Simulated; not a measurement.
## Hf2NCl2 MXene bilayer (AB) in a perpendicular field

Aim: how the Hf2NCl2 MXene bilayer (AB) screens a field along its normal, and what the field does to its bands. A positive field points along +c.

Program: an electronic-structure code. Level of theory: plane-wave DFT, PBEsol-D3(BJ), built-in PAW. Results are calculated unless marked as measured.

## (1) The starting structure

The cell holds 10 atoms: 4 Cl, 4 Hf and 2 N. Cell: a = 3.217 Å, b = 3.217 Å, c = 61.826 Å, α = 90.0°, β = 90.0°, γ = 120.0°. Regions: layer 1: Hf2NCl2 MXene, 5 atoms (2 Cl, 2 Hf and 1 N); layer 2: Hf2NCl2 MXene, 5 atoms (2 Cl, 2 Hf and 1 N). Vacuum lies along c.

## (2) Relaxing the slab

The starting cell is a guess, so the in-plane lattice and the atoms are relaxed first, with the slab cut off from its images along the normal.

File input.yaml:

```yaml
crystal:
  lattice:
    - [3.2175, 0.0, 0.0]
    - [-1.60875, 2.7864367367, 0.0]
    - [0.0, 0.0, 61.8260622582]
  atoms:
    - { symbol: Cl, position: [0.3333333333, 0.6666666667, 0.3752462821] }
    - { symbol: Hf, position: [0.6666666667, 0.3333333333, 0.4045539191], spin: 1.0 }
    - { symbol: "N", position: [0.0, 0.0, 0.4250879743] }
    - { symbol: Hf, position: [0.3333333333, 0.6666666667, 0.4456220295], spin: 1.0 }
    - { symbol: Cl, position: [0.6666666667, 0.3333333333, 0.4749296665] }
    - { symbol: Cl, position: [0.6666666667, 0.3333333333, 0.5250703335] }
    - { symbol: Hf, position: [0.0, 0.0, 0.5543779705], spin: -1.0 }
    - { symbol: "N", position: [0.3333333333, 0.6666666667, 0.5749120257] }
    - { symbol: Hf, position: [0.6666666667, 0.3333333333, 0.5954460809], spin: -1.0 }
    - { symbol: Cl, position: [0.0, 0.0, 0.6247537179] }
  periodic: [true, true, false]
magnetization:
  spin_polarized: true
kpoints:
  mp_grid: { grid: [12, 12, 1] }
hamiltonian:
  xc: pbesol
  dispersion: d3bj
scf:
  occupations: { method: fermi_dirac, width: 0.05 }
  convergence: { dr2_threshold: 1.0e-09 }
relax:
  f_tol: 0.004
  max_steps: 90
  cell: {}
output:
  write_potential: true
  write_density: true
  volumetric_format: npy
```

The run is started by

```sh
dft run input.yaml --threads 4 --pin off --max-ram 12288MiB --backend cpu --events-out ev --progress --plain --runs-dir out
```

Numbers of over 12 decimals in the logs are rounded to 6 here.

Output:

```text
Warning: relax.cell: scf.convergence.dr2_threshold = 1e-9 eV is looser than the 1.54682715564e-10 eV advised for a relaxation that steers and ends on the stress (1e-10 eV for each atom of the cell: 10, times the square of relax.cell.stress_2d_tol = 0.05 N/m over 25.4 Å (the atoms' height at the walk's start and 5 Å past either face), 1.966e-2 GPa, over a crystal's default 0.05). What an SCF threshold leaves in a stress goes as its square root, and in the free energy as the threshold itself, and one threshold admits the most on a small cell: [figures from the program's tests cut] Set scf.convergence.dr2_threshold to 1.54682715564e-10 eV or tighter. [rest of the remark cut]
Engine: dft, aarch64-unknown-linux-gnu
Pseudopotentials: kind: paw
Pseudopotential: Cl, paw, valence charge 7, recommended cutoff 420 eV (normal), Cl.paw
Pseudopotential: Hf, paw, valence charge 26, recommended cutoff 420 eV (normal), Hf.paw
Pseudopotential: N, paw, valence charge 5, recommended cutoff 420 eV (normal), N.paw
Functional definition: PBEsol
  exchange = pbesol_x
  correlation = pbesol_c
Crystal: 10 atoms, lattice volume = 554.293 Å³
Basis set: ecut = 420 eV, 11043 PW (Γ), exchange–correlation on 48×48×864 points (8 copies of the dense FFT grid, shifted against one another)
Bands: 88, of which v1, the nominal top of the filled ones, is band 71 counted from 1 (70 counted from 0)
Symmetry: 6 space group operations
Space group: P3m1 (ITA 156), of the structure as read, at distance tolerance 8.2e-5 Å
Magnetic group: BNS 164.87 (UNI 1317), of the structure as read, at distance tolerance 8.2e-5 Å
k-points: 19 of 144 (time reversal used)
Non-local potential: Cl, projectors of the file, l = 0: 2, l = 1: 2, l = 2: 2
Non-local potential: Hf, projectors of the file, l = 0: 3, l = 1: 2, l = 2: 2, l = 3: 3
Non-local potential: N, projectors of the file, l = 0: 2, l = 1: 2, l = 2: 1
PAW form: soft (Blöchl's): semilocal exchange-correlation on the pseudo side does not see the compensation charge
PAW frozen core: Cl, regenerated for the run's functional, and the local potential with it (the file was generated under x = pbe(κ = 0.804, μ = 0.219515), c = pbe(β = 0.066725))
PAW frozen core: Hf, regenerated for the run's functional, and the local potential with it (the file was generated under x = pbe(κ = 0.804, μ = 0.219515), c = pbe(β = 0.066725))
PAW frozen core: N, regenerated for the run's functional, and the local potential with it (the file was generated under x = pbe(κ = 0.804, μ = 0.219515), c = pbe(β = 0.066725))
PAW one-centre angular grid: Cl, 110 points (default); XC on 64 Gauss nodes
PAW one-centre angular grid: Hf, 590 points (default); XC on 64 Gauss nodes
PAW one-centre angular grid: N, 110 points (default); XC on 64 Gauss nodes
Initial density: superposition of atomic densities (neutral atoms: chi_scale 0, normalization atom)
Starting moments: Σ|m| = 4 μB on 4 of 10 sites
Starting magnetic order: antiferromagnet; an inversion exchanges its spin sublattices: spin-degenerate at every k-point
Initial wavefunctions: pseudopotential atomic-orbital guess
Functional: x = pbesol(κ = 0.804, μ = 0.123457), c = pbesol(β = 0.046)
SCF iter   1: F=—  HF=-67416.289436 eV  |F-HF|=—  |Δ(HF+E_count)|=         —  Δρ=2.43e-2 (↑2.43e-2 ↓2.43e-2)  dr2=2.70e1  dr2_m=2.41e-1  M=-0.000 μB ∫|m|=1.502 μB  β_m=0.30  ethr=3.10e-3  ⟨swp⟩=10.3  Hψ=19667  notcnv=0  defer=138
Mixer restart at iter 1: flushing history
preconditioner: auto → LDOS  [metal: Δε(μ)=0.059 eV  Ē_g=17.164 eV  σ=0.050 eV  W_gap=0.29  n_scr=42 (ndim 8)  ℏωp=18.3 eV  f_vac=0.700  D(μ)=5.02/eV (n_scr^D=24)]
spin=Collinear: LDOS preconditioning applied to the charge; magnetization (m = ρ↑ − ρ↓) channel mixes plain (no charge-response kernel on spin).
SCF iter   2: F=—  HF=-67414.041416 eV  |F-HF|=—  |Δ(HF+E_count)|=    2.25e0  Δρ=1.85e-2 (↑1.84e-2 ↓1.85e-2)  dr2=1.55e1  dr2_m=1.62e-1  M=-0.000 μB ∫|m|=1.161 μB  β_m=0.65  ethr=3.10e-3  ⟨swp⟩=3.1  Hψ=4979  notcnv=0  defer=270
SCF iter   3: F=—  HF=-67411.432305 eV  |F-HF|=—  |Δ(HF+E_count)|=    2.61e0  Δρ=3.67e-3 (↑3.62e-3 ↓3.67e-3)  dr2=2.16e-1  dr2_m=4.45e-3  M=0.001 μB ∫|m|=0.262 μB  β_m=0.66  ethr=3.10e-3  ⟨swp⟩=4.5  Hψ=8172  notcnv=0  defer=278
SCF iter   4: F=—  HF=-67411.426282 eV  |F-HF|=—  |Δ(HF+E_count)|=         —  Δρ=1.25e-3 (↑1.25e-3 ↓1.22e-3)  dr2=2.89e-2  dr2_m=2.48e-3  M=0.000 μB ∫|m|=0.127 μB  β_m=0.66  ethr=1.52e-4  ⟨swp⟩=4.0  Hψ=9033  notcnv=0  defer=282
SCF iter   5: F=—  HF=-67411.425113 eV  |F-HF|=—  |Δ(HF+E_count)|=   1.17e-3  Δρ=5.59e-4 (↑5.59e-4 ↓5.57e-4)  dr2=4.89e-3  dr2_m=5.92e-4  M=0.000 μB ∫|m|=0.061 μB  β_m=0.64  ethr=2.04e-5  ⟨swp⟩=3.3  Hψ=8087  notcnv=0  defer=282
SCF iter   6: F=—  HF=-67411.424883 eV  |F-HF|=—  |Δ(HF+E_count)|=   2.30e-4  Δρ=2.99e-4 (↑2.99e-4 ↓2.98e-4)  dr2=6.72e-4  dr2_m=2.23e-4  M=0.000 μB ∫|m|=0.036 μB  β_m=0.64  ethr=3.45e-6  ⟨swp⟩=3.1  Hψ=7748  notcnv=0  defer=282
SCF iter   7: F=—  HF=-67411.424975 eV  |F-HF|=—  |Δ(HF+E_count)|=   9.15e-5  Δρ=1.24e-4 (↑1.24e-4 ↓1.22e-4)  dr2=8.76e-5  dr2_m=5.13e-5  M=0.000 μB ∫|m|=0.016 μB  β_m=0.73  ethr=4.73e-7  ⟨swp⟩=3.2  Hψ=7880  notcnv=0  defer=282
SCF iter   8: F=—  HF=-67411.425065 eV  |F-HF|=—  |Δ(HF+E_count)|=   9.05e-5  Δρ=3.92e-5 (↑3.63e-5 ↓3.92e-5)  dr2=7.99e-6  dr2_m=5.36e-6  M=0.000 μB ∫|m|=0.005 μB  β_m=0.74  ethr=6.17e-8  ⟨swp⟩=3.2  Hψ=7416  notcnv=0  defer=282
SCF iter   9: F=—  HF=-67411.425072 eV  |F-HF|=—  |Δ(HF+E_count)|=   6.82e-6  Δρ=1.27e-5 (↑1.27e-5 ↓1.07e-5)  dr2=9.06e-7  dr2_m=5.53e-7  M=0.000 μB ∫|m|=0.002 μB  β_m=0.76  ethr=5.62e-9  ⟨swp⟩=3.6  Hψ=8364  notcnv=0  defer=282
SCF iter  10: F=—  HF=-67411.425072 eV  |F-HF|=—  |Δ(HF+E_count)|=   2.98e-7  Δρ=3.76e-6 (↑2.76e-6 ↓3.76e-6)  dr2=1.08e-7  dr2_m=3.78e-8  M=0.000 μB ∫|m|=0.000 μB  β_m=0.74  ethr=6.38e-10  ⟨swp⟩=3.8  Hψ=8594  notcnv=0  defer=282
SCF iter  11: F=—  HF=-67411.425072 eV  |F-HF|=—  |Δ(HF+E_count)|=   1.09e-7  Δρ=1.08e-6 (↑1.08e-6 ↓7.80e-7)  dr2=9.07e-9  dr2_m=2.59e-9  M=0.000 μB ∫|m|=0.000 μB  β_m=0.74  ethr=7.59e-11  ⟨swp⟩=3.8  Hψ=8233  notcnv=0  defer=282
SCF iter  12: F=—  HF=-67411.425073 eV  |F-HF|=—  |Δ(HF+E_count)|=   1.96e-8  Δρ=4.53e-7 (↑3.71e-7 ↓4.53e-7)  dr2=2.72e-9  dr2_m=2.21e-10  M=0.000 μB ∫|m|=0.000 μB  β_m=0.63  ethr=6.39e-12  ⟨swp⟩=4.0  Hψ=8685  notcnv=0  defer=282
SCF iter  13: F=-67411.425073 eV  HF=-67411.425073 eV  |F-HF|=5.69e-9  |Δ(HF+E_count)|=   9.30e-9  Δρ=1.13e-7 (↑1.07e-7 ↓1.13e-7)  dr2=1.64e-10  dr2_m=1.14e-11  M=-0.000 μB ∫|m|=0.000 μB  ethr=1.00e-12  ⟨swp⟩=14.8  Hψ=35400  notcnv=0
[...]
SCF iter   4: F=-67411.859263 eV  HF=-67411.859263 eV  |F-HF|=6.99e-7  |Δ(HF+E_count)|=   3.71e-6  Δρ=2.19e-7 (↑2.19e-7 ↓2.19e-7)  dr2=5.84e-10  dr2_m=2.88e-13  M=0.000 μB ∫|m|=0.000 μB  β_m=0.61  ethr=1.00e-12  ⟨swp⟩=18.3  Hψ=38542  notcnv=0
iter 5 met the thresholds in force, and the SCF goes on: an eigenvalue changes by 1.02 meV, over its tolerance of 0.05 meV (output.eigenvalues, Limitations)
SCF iter   5: F=-67411.859263 eV  HF=-67411.859263 eV  |F-HF|=2.38e-7  |Δ(HF+E_count)|=   4.63e-7  Δρ=1.05e-7 (↑1.05e-7 ↓1.05e-7)  dr2=1.40e-10  dr2_m=1.24e-13  M=0.000 μB ∫|m|=0.000 μB  β_m=1.00  ethr=1.00e-12  ⟨swp⟩=10.0  Hψ=26830  notcnv=0
Mixer restart at iter 5: flushing history
SCF iter   6: F=-67411.859263 eV  HF=-67411.859263 eV  |F-HF|=1.12e-8  |Δ(HF+E_count)|=   2.37e-7  Δρ=1.44e-7 (↑1.44e-7 ↓1.44e-7)  dr2=1.40e-8  dr2_m=2.06e-14  M=-0.000 μB ∫|m|=0.000 μB  β_m=1.00  ethr=1.00e-12  ⟨swp⟩=2.4  Hψ=5328  notcnv=0  κ⁻¹=1.0e0(r=1)
SCF iter   7: F=-67411.859263 eV  HF=-67411.859263 eV  |F-HF|=1.55e-8  |Δ(HF+E_count)|=  3.35e-10  Δρ=1.31e-7 (↑1.31e-7 ↓1.30e-7)  dr2=1.66e-8  dr2_m=1.90e-14  M=-0.000 μB ∫|m|=0.000 μB  β_m=1.00  ethr=1.00e-12  ⟨swp⟩=1.9  Hψ=3546  notcnv=0  κ⁻¹=1.1e-2(r=2)
SCF iter   8: F=-67411.859263 eV  HF=-67411.859263 eV  |F-HF|=9.17e-10  |Δ(HF+E_count)|=  5.09e-10  Δρ=2.46e-8 (↑2.45e-8 ↓2.46e-8)  dr2=2.09e-10  dr2_m=1.36e-14  M=-0.000 μB ∫|m|=0.000 μB  β_m=1.00  ethr=1.00e-12  ⟨swp⟩=3.5  Hψ=5326  notcnv=0  κ⁻¹=1.2e-3(r=3)
SCF iter   9: F=-67411.859263 eV  HF=-67411.859263 eV  |F-HF|=1.28e-9  |Δ(HF+E_count)|=   1.19e-9  Δρ=3.05e-8 (↑3.05e-8 ↓3.05e-8)  dr2=4.17e-10  dr2_m=8.36e-15  M=-0.000 μB ∫|m|=0.000 μB  ethr=1.00e-12  ⟨swp⟩=11.6  Hψ=28262  notcnv=0
the starting moments were not kept: the SCF closed with an absolute magnetisation of 3.4e-7 μB, where they sum to 4 μB in size (4 sites). That is at most 0.1 of that sum. Measured as dr2_m measures the in/out step, that magnetisation stands 4.9e-15 eV from none, at or under the dr2_threshold of 1.0e-9 eV: it is no larger than a step whose dr2_m would equal this threshold.
SCF 11 converged in 9 iterations: F = -67411.859263 eV  dr2 = 4.17e-10
relax step  11: F+E_penalty+E_count = -67411.85926336 eV  Δ(F+E_penalty+E_count) = -2.186e-4 eV  max|allowed force component| = 1.292e-4 eV/Å  Δτ_max = 0.0000 Å  P = +0.000 N/m  Ω = 592.575 Å³  fix = [c, alpha, beta]  reactions: c +0.000 N/m  stress off target by 3.47e-4 N/m on what of the cell is left free  SCF on the basis re-selected at this cell (its energy is not comparable with the rows above)  (9 SCF iters)
basis re-selected at this cell: Δ(F+E_penalty+E_count) = -2.186e-4 eV, ΔP = +0.001 N/m vs the last step (what re-selecting the basis moved, of the pressure what is left beyond the Pulay correction that the steps carried, after the strain that the cell walked since its last selection, with what the two solves' SCF thresholds leave and, on support functions, any second-order correction that the steps lacked; it is no m [...]
WARN: The output density's exchange-correlation potential varies sharply where the density is thin. Do not read a vacuum level from v_tot or v_xc, or from such a field of the output density. On a cell that repeats whose density bears no net charge and no dipole along the vacuum's axis use v_es (v_loc + v_h of the components); under efield.dipole_correction with no amplitude use v_es + v_field, which holds any externa [...]
SCF converged after 9 iterations
an eigenvalue changed by more than its tolerance at an iteration that met the thresholds in force, so the SCF went on 2 times, its first undamped step at iteration 5: the last check found none over its tolerance
Magnetization: -0.0000 μB (71.0000 up, 71.0000 down)
Absolute magnetization: 0.0000 μB (∫|ρ↑−ρ↓|, with the PAW one-centre terms)
Spin contamination: 0.0000 ħ² per cell (⟨S²⟩ above its minimum at these occupations)
Per-site moments (μB) at R_I (Å): [(-1.6760605768549528e-9, 1.072494), (-2.3781791555229393e-8, 0.914688), (2.2414634916064844e-8, 0.914688), (-2.0653561352403243e-8, 0.914946), (-2.9450247970615965e-9, 1.069918), (3.026713164176018e-9, 1.069918), (2.0580696068158693e-8, 0.914946), (-2.2913817777122435e-8, 0.914688), (2.37632720219709e-8, 0.914688), (1.655508222637156e-9, 1.072494)]
Free energy (F): -67411.859263 eV
Harris-Foulkes:  -67411.859263 eV  (|F-HF|=1.28e-9)
Internal energy: -67411.828868 eV  (E = F + TS)
E sigma→0 (E₀):  -67411.844066 eV
Entropy (-TS):   -0.030395 eV (-3.040 meV/atom)
Fermi energy:    -3.388996 eV
--- Per-component energies (eV) ---
  E_band       = -2897.642273
  E_kinetic    = 2619.597895
  E_local      = -1930498.341547  (includes V_loc(G=0)·N_el)
  E_nonlocal   = -4746.964597
  E_hartree    = 962891.584457
  E_xc         = -1740.749273
  E_vxc        = -1711.679076  (∫ρ·V_xc dr)
  E_paw        = -30039.461790  (= ΣΔE_a)
  E_vpaw       = 5656.560717  (= ΣTr[D̂ρ^β])
  E_aug_tail   = 0.000553  (compensation charges beyond the density's cutoff)
  E_ewald      = 934099.831877
  E_disp       = -2.700736  (pairwise vdW)
  E_core_change = 5.374292  (= ΣΔE_core)
  E_smearing   = -0.030395  (= −TS)
  E_closure    = 0.000000  (closes the sum)
  Σ components = -67411.859263   (vs F -67411.859263, Δ=0.00e0)
--- Forces (eV/Å), atoms counted from 1 ---
  atom   1  Cl     0.00000000     0.00000000     0.00012885
  atom   2  Hf     0.00000000    -0.00000000     0.00004562
  atom   3  N      0.00000000     0.00000000    -0.00003852
  atom   4  Hf     0.00000000     0.00000000     0.00000398
  atom   5  Cl    -0.00000000    -0.00000000    -0.00007873
  atom   6  Cl    -0.00000000     0.00000000     0.00007880
  atom   7  Hf     0.00000000    -0.00000000    -0.00000471
  atom   8  N      0.00000000    -0.00000000     0.00003834
  atom   9  Hf     0.00000000     0.00000000    -0.00004498
  atom  10  Cl     0.00000000    -0.00000000    -0.00012922
  max |Σ_I F_I| component: 5.59e-7 eV/Å
--- 2D stress c σ (N/m, compression-positive) ---
        0.000347       0.000000       0.000000
        0.000000       0.000347      -0.000000
        0.000000      -0.000000       0.000000
  P = ½ c Tr σ = 0.0003 N/m
--- Band table (eV; the first three rows and the last of 38) ---
  k-point 0 ↑: bands = [... 67 lower, -7.5746, -4.0924, -4.0924, -4.0916, -4.0916, -3.0327, -2.9388, -2.6007, ... 13 higher]
  k-point 1 ↑: bands = [... 67 lower, -7.6880, -4.3958, -4.3842, -3.9214, -3.9186, -3.0057, -2.9250, -2.3068, ... 13 higher]
  k-point 2 ↑: bands = [... 67 lower, -7.9313, -5.0022, -4.9712, -3.4583, -3.4523, -3.0011, -2.9442, -2.1646, ... 13 higher]
  k-point 18 ↓: bands = [... 67 lower, -8.9070, -3.6322, -3.5614, -3.5614, -3.4704, -3.4265, -3.4265, -0.9943, ... 13 higher]
  the weakly bound empty levels are not read free of the cell's end (no_gap_told)
--- Relaxed structure (9 steps of the walk, 9 accepted, 2 SCFs on fresh bases) ---
  F+E_penalty+E_count = -67411.85926336 eV   max|allowed force component| = 1.292e-4 eV/Å   (the final SCF, on the basis selected at the relaxed cell)
  cell:  # Å, volume = 592.5747 Å³
    - [3.326752, 0, 0]
    - [-1.663376, 2.881052, 0]
    - [0, 0, 61.8260622582]
  atoms:
    - { symbol: Cl, position: [0.333333, 0.666667, 0.381151] }
    - { symbol: Hf, position: [0.666667, 0.333333, 0.409495] }
    - { symbol: N, position: [-1.6806971059592316e-17, -2.0291265821372442e-17, 0.427418] }
    - { symbol: Hf, position: [0.333333, 0.666667, 0.445361] }
    - { symbol: Cl, position: [0.666667, 0.333333, 0.473555] }
    - { symbol: Cl, position: [0.666667, 0.333333, 0.526445] }
    - { symbol: Hf, position: [-1.7656403502778228e-17, -2.1990130707744282e-17, 0.554639] }
    - { symbol: N, position: [0.333333, 0.666667, 0.572582] }
    - { symbol: Hf, position: [0.666667, 0.333333, 0.590505] }
    - { symbol: Cl, position: [-2.0188006405494826e-17, -2.7053336513177477e-17, 0.618849] }
```

Elapsed: 13 min, on 4 threads of Arm Neoverse V2, shared host; peak memory 2.4 GiB.

The steps of the relaxation:

```tsv
step	energy less that of the first step (eV)	largest force component (eV/Å)	volume (Å³)
1	0.0000	1.4331	554.29
2	-0.3128	0.8501	574.80
3	-0.4110	0.0754	588.66
4	-0.4130	0.1013	592.92
5	-0.4175	0.0119	591.88
6	-0.4179	0.0024	591.86
7	-0.4179	0.0025	591.76
8*	-0.4341	0.0051	591.76
9	-0.4340	0.0052	592.53
10	-0.4340	0.0001	592.57
11*	-0.4342	0.0001	592.57
```

Relaxation steps marked * repeat the geometry before them on a plane-wave basis chosen anew for their cell, so energy and pressure can jump there.

Forces are held to the 6 operations that the run works with; a distortion that breaks them can't arise in this run.

```tsv
cell as run	before	after	change
a (Å)	3.217	3.327	+3.4 %
b (Å)	3.217	3.327	+3.4 %
```

The atoms that moved most (Å, along periodic axes as changes of fractional coordinates times the final cell, across vacuum about the mean position):

```tsv
atom	dx	dy	dz	length
Cl1	0.000	0.000	0.365	0.365
Cl10	0.000	0.000	-0.365	0.365
Hf2	0.000	0.000	0.305	0.305
Hf9	0.000	0.000	-0.305	0.305
N3	0.000	0.000	0.144	0.144
N8	0.000	0.000	-0.144	0.144
Cl5	0.000	0.000	-0.085	0.085
Cl6	0.000	0.000	0.085	0.085
```

Numbers from this step:

* energy at zero smearing: -67411.8441 eV

The lattice constant a goes from 3.217 to 3.327 Å.

(Continued in part 2 of 3.)

[Logs are printed without paths, hosts, clocks, repeated set-up lines and the standing remarks that a program may print on its own settings, such as how far it seeks lower states.]

[Hosts, paths, dates, database ids (printed as entryN), source tags and the programs' standing remarks are cut or masked in the printed files.]

[Maps of the electrostatic potential energy from the program leave out the sawtooth potential of an applied field or a dipole correction, so their vacuum need not be flat; planar profiles and work functions include it.]
